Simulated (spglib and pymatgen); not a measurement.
Na5Ho4Si4O16F structure problem

Space group I-4 (No. 82); a = 11.4863 Å, b = 11.4863 Å, c = 5.3806 Å, α = 90.00°, β = 90.00°, γ = 90.00°

| atom | site | symmetry | x | y | z |
|---|---|---|---|---|---|
| Na | 8g | 1 | 0.1056 | 0.4112 | 0.0098 |
| Na | 2a | -4.. | 0.0000 | 0.0000 | 0.0000 |
| Ho | 8g | 1 | 0.1152 | 0.1819 | 0.4765 |
| Si | 8g | 1 | 0.2470 | 0.1038 | 0.0111 |
| O | 8g | 1 | 0.1096 | 0.6119 | 0.0164 |
| O | 8g | 1 | 0.1854 | 0.0483 | 0.7666 |
| O | 8g | 1 | 0.2059 | 0.0333 | 0.2587 |
| O | 8g | 1 | 0.2036 | 0.2371 | 0.0673 |
| F | 2b | -4.. | 0.0000 | 0.0000 | 0.5000 |

Q: Which reflections appear in the electron diffraction pattern down [101]?

A: one of each Friedel pair, out to 0.62 1/Å (kinematic intensities, thin crystal, no double diffraction; above 0.5 % of the strongest):

```tsv
hkl	g (1/Å)	d (Å)	I (%)
020	0.174	5.743	27
1 0 -1	0.205	4.872	28
1 2 -1	0.269	3.715	17
1 -2 -1	0.269	3.715	29
040	0.348	2.872	30
1 4 -1	0.404	2.474	1.1
1 -4 -1	0.404	2.474	100
2 0 -2	0.410	2.436	9.6
2 2 -2	0.446	2.243	14
2 -2 -2	0.446	2.243	14
060	0.522	1.914	3.0
2 4 -2	0.538	1.858	93
2 -4 -2	0.538	1.858	8.7
1 6 -1	0.561	1.782	11
1 -6 -1	0.561	1.782	83
3 0 -3	0.616	1.624	15
```

Coordinates from mp-1192403 of the Materials Project (computed, not measured). Worked out with spglib and pymatgen to 0.01 Å.
